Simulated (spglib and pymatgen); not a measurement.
Space group Pc (No. 7); a = 6.597 Å, b = 7.571 Å, c = 11.841 Å, α = γ = 90.00°, β = 123.76°

```csv
atom,site,symmetry,x,y,z
Sn,2a,1,0.8596,0.1362,0.0575
Sn,2a,1,0.2847,0.6042,0.0405
P,2a,1,0.4987,0.3555,0.3114
P,2a,1,0.4884,0.1367,0.1819
S,2a,1,0.1424,0.4310,0.2131
S,2a,1,0.6842,0.5509,0.2903
S,2a,1,0.3406,0.2480,0.9969
S,2a,1,0.8327,0.0475,0.2670
S,2a,1,0.2792,0.0496,0.6931
S,2a,1,0.6511,0.7321,0.0016
```

**Question.** Generate every atomic position in the conventional cell.

**Answer.** 20 atoms, in fractional coordinates:

```tsv
atom	x	y	z
Sn	0.8596	0.1362	0.0575
Sn	0.8596	0.8638	0.5575
Sn	0.2847	0.3958	0.5405
Sn	0.2847	0.6042	0.0405
P	0.4987	0.3555	0.3114
P	0.4987	0.6445	0.8114
P	0.4884	0.1367	0.1819
P	0.4884	0.8633	0.6819
S	0.1424	0.4310	0.2131
S	0.1424	0.5690	0.7131
S	0.6842	0.4491	0.7903
S	0.6842	0.5509	0.2903
S	0.3406	0.2480	0.9969
S	0.3406	0.7520	0.4969
S	0.8327	0.0475	0.2670
S	0.8327	0.9525	0.7670
S	0.2792	0.0496	0.6931
S	0.2792	0.9504	0.1931
S	0.6511	0.2679	0.5016
S	0.6511	0.7321	0.0016
```

Coordinates from mp-13923 of the Materials Project (computed, not measured). Analysis: spglib and pymatgen, 0.01 Å.
